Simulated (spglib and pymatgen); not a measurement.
Space group I4₁md (No. 109); a = 4.1622 Å, b = 4.1622 Å, c = 14.3988 Å, α = 90.00°, β = 90.00°, γ = 90.00°

| atom | site | symmetry | x | y | z |
|---|---|---|---|---|---|
| Sm | 4a | 2mm. | 0.0000 | 0.0000 | 0.2523 |
| Si | 4a | 2mm. | 0.0000 | 0.0000 | 0.8325 |
| Pt | 4a | 2mm. | 0.0000 | 0.0000 | 0.6651 |

### Question
Generate every atomic position in the conventional cell.

### Answer
12 atoms, in fractional coordinates:

```
atom       x       y       z
----  ------  ------  ------
Sm    0.0000  0.0000  0.2523
Sm    0.0000  0.5000  0.5023
Sm    0.5000  0.0000  0.0023
Sm    0.5000  0.5000  0.7523
Si    0.0000  0.0000  0.8325
Si    0.0000  0.5000  0.0825
Si    0.5000  0.0000  0.5825
Si    0.5000  0.5000  0.3325
Pt    0.0000  0.0000  0.6651
Pt    0.0000  0.5000  0.9151
Pt    0.5000  0.0000  0.4151
Pt    0.5000  0.5000  0.1651
```

Structure: Materials Project mp-1077109, relaxed with DFT. Worked out with spglib and pymatgen to 0.01 Å.
